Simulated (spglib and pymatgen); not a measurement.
## Cs2NaInF6 structure problem

```cif
data_Cs8F24In4Na4
_chemical_formula_sum 'Cs8 Na4 In4 F24'
_space_group_name_H-M_alt 'Fm-3m'
_space_group_IT_number 225
_space_group_name_Hall '-F 4 2 3'
_cell_length_a 8.87334
_cell_length_b 8.87334
_cell_length_c 8.87334
_cell_angle_alpha 90.000
_cell_angle_beta 90.000
_cell_angle_gamma 90.000
loop_
_atom_site_label
_atom_site_type_symbol
_atom_site_symmetry_multiplicity
_atom_site_Wyckoff_symbol
_atom_site_fract_x
_atom_site_fract_y
_atom_site_fract_z
_atom_site_occupancy
Cs1 Cs 8 c 0.25000 0.25000 0.25000 1
Na1 Na 4 b 0.50000 0.50000 0.50000 1
In1 In 4 a 0.00000 0.00000 0.00000 1
F1 F 24 e 0.00000 0.00000 0.23650 1
```

Task: With the formal charges Cs +1, Na +1, In +3, F -1, give the electrostatic site potentials and the Ewald energy per formula unit.

Result: Ewald energy -89.39 eV per Cs2NaInF6 (-8625 kJ/mol). Potentials: Cs (8c) -8.73 V, Na (4b) -12.90 V, In (4a) -27.52 V, F (24e) 10.98 V (zero of potential: the cell average). This is the point-charge term alone, without repulsion, polarisation or covalency.

Coordinates from mp-13898 of the Materials Project (computed, not measured). Worked out with spglib and pymatgen to 0.01 Å.
